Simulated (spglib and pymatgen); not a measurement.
```cif
data_Fe2Sb4
_chemical_formula_sum 'Fe2 Sb4'
_space_group_name_H-M_alt 'Pnnm'
_space_group_IT_number 58
_space_group_name_Hall '-P 2 2n'
_cell_length_a 5.67454
_cell_length_b 6.48443
_cell_length_c 3.40132
_cell_angle_alpha 90.000
_cell_angle_beta 90.000
_cell_angle_gamma 90.000
loop_
_atom_site_label
_atom_site_type_symbol
_atom_site_symmetry_multiplicity
_atom_site_Wyckoff_symbol
_atom_site_fract_x
_atom_site_fract_y
_atom_site_fract_z
_atom_site_occupancy
Fe1 Fe 2 a 0.00000 0.00000 0.00000 1
Sb1 Sb 4 g 0.20095 0.35724 0.00000 1
```

Problem. Describe the stacking of atomic layers parallel to (010) and the surface mesh of an ideal cut.

Solution. Surface mesh 3.401 Å × 5.675 Å, angle 90.0°, area 19.30 Å². The stacking repeats (up to a lateral shift) every 6.484 Å. Layers (atoms within 0.1 Å grouped), per mesh:

| layer | height (Å) | atoms | gap to next (Å) |
|---|---|---|---|
| 1 | 0.00 | Sb | 0.93 |
| 2 | 0.93 | Fe | 0.93 |
| 3 | 1.85 | Sb | 1.39 |
| 4 | 3.24 | Sb | 0.93 |
| 5 | 4.17 | Fe | 0.93 |
| 6 | 5.09 | Sb | 1.39 |

Coordinates from mp-20714 of the Materials Project (computed, not measured). (spglib and pymatgen; tolerance 0.01 Å.)
